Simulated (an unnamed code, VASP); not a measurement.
## Ba2P in two plane-wave programs

Wanted: the spread between two codes on one cell, functional and k mesh. Of the first pair: The structure shown is the start of the unnamed-code relaxation below; VASP solves that cell, so the two are compared at the walk's first step.

Program: the unnamed code. Level of theory: plane waves, with VASP 6.6.1 beside it; PBE. Results are calculated unless marked as measured.

**1. Set-up**

The cell holds 3 atoms: 2 Ba and 1 P. Its edges and angles: a = 4.290 Å, b = 4.290 Å, c = 30.186 Å, α = 90.0°, β = 90.0°, γ = 60.0°. Vacuum lies along c. The height across the vacuum is the one that the program set for its solve, not the one typed.

**2. The unnamed code: relaxation, PBE**

The unnamed code runs on its default PAW (the set named soft_2) files.

The two programs are compared at the cell with which this relaxation starts, whose forces are those of its first step.

The input, input.yaml:

```yaml
crystal:
  lattice:
    - [4.28955808, 0.0, 0.0]
    - [2.14477904, 3.71486627, 0.0]
    - [0.0, 0.0, 18.9988205]
  atoms:
    - { symbol: Ba, position: [0.33333333, 0.33333333, 0.58402512] }
    - { symbol: Ba, position: [0.66666667, 0.66666667, 0.41597488] }
    - { symbol: P, position: [0.0, 0.0, 0.5] }
  periodic: [true, true, false]
kpoints:
  mp_grid: { grid: [7, 7, 1] }
scf:
  occupations: { method: fermi_dirac, width: 0.05 }
hamiltonian:
  xc: pbe
  pseudopotentials: { kind: paw }
output:
  forces: true
  stress: true
relax:
  f_tol: 0.02
  max_steps: 50
  cell: {}
```

On the command line:

```bash
$ dft run input.yaml --threads 4 --pin off --max-ram 8192MiB --backend cpu --events-out ev --progress --plain --runs-dir out
```

Numbers of over 12 decimals in the logs are rounded to 6 here.

What it wrote:

```text
Warning: crystal.periodic: the lattice vector that does not repeat stood 0.000° off the slab's normal, 18.999 Å along it as the deck builds it. The run solves the slab on a vector along the normal, 30.186 Å long, with every atom where it was (on the deck's vector they left 15.81 Å outside them, and the widest stretch free of ions among them is 1.60 Å). A fractional position that the run reports is one of the run's ce [...]
crystal.periodic: the lattice vector that does not repeat stood 0.000° off the slab's normal, 18.999 Å along it as the deck builds it. The run solves the slab on a vector along the normal, 30.186 Å long, with every atom where it was (on the deck's vector they left 15.81 Å outside them, and the widest stretch free of ions among them is 1.60 Å). A fractional position that the run reports is one of the run's cell, which [...]
Engine: dft, x86_64-unknown-linux-gnu
Pseudopotentials: kind: paw
Pseudopotential: Ba, paw, valence charge 10, recommended cutoff 420 eV (normal), Ba.paw
Pseudopotential: P, paw, valence charge 5, recommended cutoff 420 eV (normal), P.paw
Functional definition: PBE
  parameter kappa = 0.804
  parameter beta = 0.066725
  exchange = pbe_x(kappa = kappa, mu = beta*pi^2/3)
  correlation = pbe_c(beta = beta)
Crystal: 3 atoms, lattice volume = 481.010 Å³
Basis set: ecut = 420 eV, 9371 PW (Γ), exchange–correlation on 60×60×432 points (8 copies of the dense FFT grid, shifted against one another)
Bands: 17, of which v1, the nominal top of the filled ones, is band 13 counted from 1 (12 counted from 0)
Symmetry: 12 space group operations
Space group: P-3m1 (ITA 164), of the structure as read, at distance tolerance 7.8e-5 Å
k-points: 8 of 49
Non-local potential: Ba, projectors of the file, l = 0: 3, l = 1: 2, l = 2: 2, l = 3: 2
Non-local potential: P, projectors of the file, l = 0: 2, l = 1: 2, l = 2: 2
PAW form: soft (Blöchl's): semilocal exchange-correlation on the pseudo side does not see the compensation charge
PAW one-centre angular grid: Ba, 194 points (default); XC on 64 Gauss nodes
PAW one-centre angular grid: P, 110 points (default); XC on 64 Gauss nodes
Initial density: superposition of atomic densities (neutral atoms: chi_scale 0, normalization atom), corrected by the library's trained network
Initial wavefunctions: pseudopotential atomic-orbital guess
Functional: x = pbe(κ = 0.804, μ = 0.219515), c = pbe(β = 0.066725)
SCF iter   1: F=—  HF=-12656.406613 eV  |F-HF|=—  |Δ(HF+E_count)|=         —  Δρ=1.67e-3  dr2=1.72e-1  ethr=1.77e-3  ⟨swp⟩=21.6  Hψ=1806  notcnv=0
preconditioner: auto → LDOS  [metal: Δε(μ)=0.058 eV  Ē_g=4.667 eV  σ=0.050 eV  W_gap=0.26  n_scr=16 (ndim 8)  ℏωp=5.1 eV  f_vac=0.673  D(μ)=5.21/eV (n_scr^D=12)  β→1.0]
SCF iter   2: F=—  HF=-12656.387559 eV  |F-HF|=—  |Δ(HF+E_count)|=   1.91e-2  Δρ=6.67e-4  dr2=9.53e-3  ethr=6.87e-4  ⟨swp⟩=3.8  Hψ=263  notcnv=0
[...]
SCF iter   3: F=—  HF=-12656.878723 eV  |F-HF|=—  |Δ(HF+E_count)|=   9.54e-4  Δρ=2.53e-4  dr2=7.14e-4  ethr=1.37e-4  ⟨swp⟩=2.6  Hψ=232  notcnv=0
SCF iter   4: F=—  HF=-12656.879123 eV  |F-HF|=—  |Δ(HF+E_count)|=   4.00e-4  Δρ=9.71e-5  dr2=1.67e-4  ethr=2.86e-6  ⟨swp⟩=2.5  Hψ=281  notcnv=0
SCF iter   5: F=—  HF=-12656.879132 eV  |F-HF|=—  |Δ(HF+E_count)|=   8.98e-6  Δρ=4.41e-5  dr2=3.77e-5  ethr=6.69e-7  ⟨swp⟩=2.9  Hψ=280  notcnv=0
SCF iter   6: F=—  HF=-12656.879154 eV  |F-HF|=—  |Δ(HF+E_count)|=   2.22e-5  Δρ=2.84e-5  dr2=1.51e-5  ethr=1.51e-7  ⟨swp⟩=2.4  Hψ=242  notcnv=0
SCF iter   7: F=—  HF=-12656.879157 eV  |F-HF|=—  |Δ(HF+E_count)|=   3.12e-6  Δρ=7.78e-6  dr2=1.10e-6  ethr=6.04e-8  ⟨swp⟩=2.8  Hψ=239  notcnv=0
SCF iter   8: F=-12656.879158 eV  HF=-12656.879158 eV  |F-HF|=4.35e-8  |Δ(HF+E_count)|=   1.30e-6  Δρ=3.07e-6  dr2=1.83e-7  ethr=1.20e-9  ⟨swp⟩=7.0  Hψ=691  notcnv=0
SCF 4 converged in 8 iterations: F = -12656.879158 eV  dr2 = 1.83e-7
relax step   4: F+E_penalty+E_count = -12656.87915847 eV  Δ(F+E_penalty+E_count) = -1.290e-1 eV  max|allowed force component| = 5.907e-2 eV/Å  Δτ_max = 0.0552 Å  P = +0.405 N/m  Ω = 540.502 Å³  energy of the carried Pulay correction = -3.339e-4 eV  fix = [c, alpha, beta]  reactions: c +0.000 N/m  (8 SCF iters, dr2 threshold 3.00e-7 eV, accepted)
[...]
relax step   5: F+E_penalty+E_count = -12656.88784683 eV  Δ(F+E_penalty+E_count) = -8.688e-3 eV  max|allowed force component| = 3.283e-2 eV/Å  Δτ_max = 0.0270 Å  P = +0.008 N/m  Ω = 555.523 Å³  energy of the carried Pulay correction = -4.121e-4 eV  fix = [c, alpha, beta]  reactions: c +0.000 N/m  (7 SCF iters, dr2 threshold 2.36e-7 eV, accepted)
[...]
relax step   6: F+E_penalty+E_count = -12656.88814878 eV  Δ(F+E_penalty+E_count) = -3.019e-4 eV  max|allowed force component| = 1.146e-2 eV/Å  Δτ_max = 0.0075 Å  P = -0.016 N/m  Ω = 557.517 Å³  energy of the carried Pulay correction = -4.224e-4 eV  fix = [c, alpha, beta]  reactions: c -0.000 N/m  (6 SCF iters, dr2 threshold 6.74e-8 eV, accepted)
[...]
relax step   7: F+E_penalty+E_count = -12656.88992580 eV  Δ(F+E_penalty+E_count) = -1.777e-3 eV  max|allowed force component| = 1.141e-2 eV/Å  Δτ_max = 0.0000 Å  P = +0.008 N/m  Ω = 557.517 Å³  fix = [c, alpha, beta]  reactions: c +0.000 N/m  stress off target by 8.24e-3 N/m on what of the cell is left free  SCF on the basis re-selected at this cell (its energy is not comparable with the rows above)  (7 SCF iters)
basis re-selected at this cell: Δ(F+E_penalty+E_count) = -1.777e-3 eV, ΔP = +0.025 N/m vs the last step (what re-selecting the basis moved, of the pressure what is left beyond the Pulay correction that the steps carried, after the strain that the cell walked since its last selection, with what the two solves' SCF thresholds leave and, on support functions, any second-order correction that the steps lacked; it is no measure of the basis error at this ecutwfc). The dense FFT grid was sized anew with the basis: this SCF ran on 32×32×216 points, the steps before it on 30×30×216, so part of this shift can come from that change (see relax.cell in the input reference). [rest of the remark cut]
SCF converged after 7 iterations
Free energy (F): -12656.889926 eV
Harris-Foulkes:  -12656.889926 eV  (|F-HF|=5.09e-11)
Internal energy: -12656.848460 eV  (E = F + TS)
E sigma→0 (E₀):  -12656.869193 eV
Entropy (-TS):   -0.041466 eV (-13.822 meV/atom)
Fermi energy:    -2.717577 eV
--- Per-component energies (eV) ---
  E_band       = -381.191429
  E_kinetic    = 405.332624
  E_local      = -18085.653538  (includes V_loc(G=0)·N_el)
  E_nonlocal   = 148.103916
  E_hartree    = 8780.260590
  E_xc         = -396.437542
  E_vxc        = -330.419184  (∫ρ·V_xc dr)
  E_paw        = -11021.033984  (= ΣΔE_a)
  E_vpaw       = -79.076991  (= ΣTr[D̂ρ^β])
  E_aug_tail   = -0.000000  (compensation charges beyond the density's cutoff)
  E_ewald      = 7512.579477
  E_smearing   = -0.041466  (= −TS)
  E_closure    = 0.000000  (closes the sum)
  Σ components = -12656.889926   (vs F -12656.889926, Δ=0.00e0)
--- Forces (eV/Å), atoms counted from 1 ---
  atom   1  Ba     0.00000000    -0.00000000    -0.01140863
  atom   2  Ba    -0.00000000     0.00000000     0.01140863
  atom   3  P      0.00000000     0.00000000     0.00000000
  max |Σ_I F_I| component: 1.16e-18 eV/Å
--- 2D stress c σ (N/m, compression-positive) ---
        0.008240       0.000000      -0.000000
        0.000000       0.008240      -0.000000
       -0.000000      -0.000000       0.000000
  P = ½ c Tr σ = 0.0082 N/m
--- Relaxed structure (6 steps of the walk, 6 accepted, 1 SCFs on fresh bases) ---
  F+E_penalty+E_count = -12656.88992580 eV   max|allowed force component| = 1.141e-2 eV/Å   (the final SCF, on the basis selected at the relaxed cell)
  cell:  # Å, volume = 557.5175 Å³
    - [4.618114, 0, 0]
    - [2.309057, 3.999404, 0]
    - [0, 0, 30.185513]
  atoms:
    - { symbol: Ba, position: [0.333333, 0.333333, 0.371069] }
    - { symbol: Ba, position: [0.666667, 0.666667, 0.258333] }
    - { symbol: P, position: [0, 0, 0.314701] }
```

Elapsed: 9 s, on 4 threads of Intel Xeon Platinum 8559C (Emerald Rapids), shared host; peak memory 0.85 GiB.

**3. VASP: single point, PBE, start cell, pair 1**

The same cell, functional, mesh and smearing now go to VASP, with its own data sets.

Lines of VASP's logs that name or quote its potential files are left out.

The input, INCAR:

```
SYSTEM = Ba2P
PREC = Accurate
ENCUT = 400
EDIFF = 1E-06
NELM = 120
ISMEAR = -1
SIGMA = 0.05
LREAL = .FALSE.
ALGO = Normal
GGA = PE
NBANDS = 18
LORBIT = 11
LWAVE = .FALSE.
LCHARG = .FALSE.
ISIF = 2
LDIPOL = .TRUE.
IDIPOL = 3
DIPOL = 0.5 0.5 0.315
LVHAR = .TRUE.
LASPH = .TRUE.
GGA_COMPAT = .FALSE.
NELMDL = -8
```

The input, POSCAR:

```
Ba2P
1.0
    4.2895580000      0.0000000000      0.0000000000
    2.1447790000      3.7148660000      0.0000000000
    0.0000000000      0.0000000000     30.1855130000
Ba P
2 1
Direct
    0.3333332885      0.3333334231      0.3675865307
    0.6666665769      0.6666668461      0.2618153947
    0.0000000000      0.0000000000      0.3147009627
```

The input, KPOINTS:

```
Automatic mesh
0
Gamma
7 7 1
0 0 0
```

Potentials, in the order of the species: Ba_sv and P (PBE family, release 64).

On the command line:

```bash
$ mpirun -np 1 vasp_std
```

What it wrote:

```text
[banner, memory and clock lines left out]
running    1 mpi-ranks, on    1 nodes
 distrk:  each k-point on    1 cores,    1 groups
 distr:  one band on    1 cores,    1 groups

 POSCAR found type information on POSCAR BaP
 POSCAR found :  2 types and       3 ions
 LDA part: xc-table for (Slater+PW92), standard interpolation
 POSCAR, INCAR and KPOINTS ok, starting setup
 FFT: planning ... GRIDC
 FFT: planning ... GRID_SOFT
 FFT: planning ... GRID
 WAVECAR not read
 entering main loop
       N       E                     dE             d eps       ncg     rms          rms(c)
DAV:   1     0.195402331843E+03    0.19540E+03   -0.80762E+03   352   0.771E+02
DAV:   2     0.791385541567E+01   -0.18749E+03   -0.18472E+03   434   0.186E+02
DAV:   3    -0.136634411875E+02   -0.21577E+02   -0.21518E+02   328   0.745E+01
DAV:   4    -0.146980195867E+02   -0.10346E+01   -0.10332E+01   486   0.139E+01
DAV:   5    -0.147075430892E+02   -0.95235E-02   -0.95220E-02   396   0.159E+00
DAV:   6    -0.147077543000E+02   -0.21121E-03   -0.21120E-03   504   0.192E-01
DAV:   7    -0.147077557804E+02   -0.14803E-05   -0.14800E-05   396   0.187E-02
DAV:   8    -0.147077558094E+02   -0.29029E-07   -0.29030E-07   384   0.235E-03    0.839E+00
DAV:   9    -0.115966515860E+02    0.31111E+01   -0.67034E+00   334   0.111E+01    0.523E+00
DAV:  10    -0.107369695993E+02    0.85968E+00   -0.34017E+00   378   0.682E+00    0.194E+00
DAV:  11    -0.106457179069E+02    0.91252E-01   -0.60777E-01   374   0.319E+00    0.688E-01
DAV:  12    -0.106304503622E+02    0.15268E-01   -0.23984E-01   382   0.147E+00    0.494E-01
DAV:  13    -0.106230826397E+02    0.73677E-02   -0.29735E-02   370   0.508E-01    0.207E-01
DAV:  14    -0.106250628272E+02   -0.19802E-02   -0.66933E-03   382   0.389E-01    0.855E-02
[...]
DAV:  18    -0.106288680707E+02   -0.57645E-03   -0.52855E-04   330   0.441E-02    0.146E-02
DAV:  19    -0.106289271170E+02   -0.59046E-04   -0.44280E-05   372   0.186E-02    0.508E-03
DAV:  20    -0.106289524061E+02   -0.25289E-04   -0.12414E-05   276   0.927E-03    0.527E-03
DAV:  21    -0.106289575202E+02   -0.51141E-05   -0.65367E-06   316   0.748E-03    0.244E-03
DAV:  22    -0.106289675826E+02   -0.10062E-04   -0.54434E-06   238   0.578E-03    0.176E-03
DAV:  23    -0.106289688680E+02   -0.12854E-05   -0.50988E-07   276   0.189E-03    0.116E-03
DAV:  24    -0.106289702352E+02   -0.13672E-05   -0.37197E-07   272   0.184E-03    0.519E-04
DAV:  25    -0.106289712304E+02   -0.99515E-06   -0.16540E-07   244   0.899E-04
   1 F= -.10628971E+02 E0= -.10609725E+02  d E =-.384934E-01
```

(Part 1 of 2 ends here.)

[Lines on the potential files, build, host, timing and source positions are cut from VASP's logs without a mark.]

[Logs are printed without paths, hosts, clocks, repeated set-up lines and the standing remarks that a program may print on its own settings, such as how far it seeks lower states.]

[Hosts, paths, dates, database ids (printed as entryN), source tags and the programs' standing remarks are cut or masked in the printed files.]

[VASP runs that did not converge can be left out without a line of their own.]
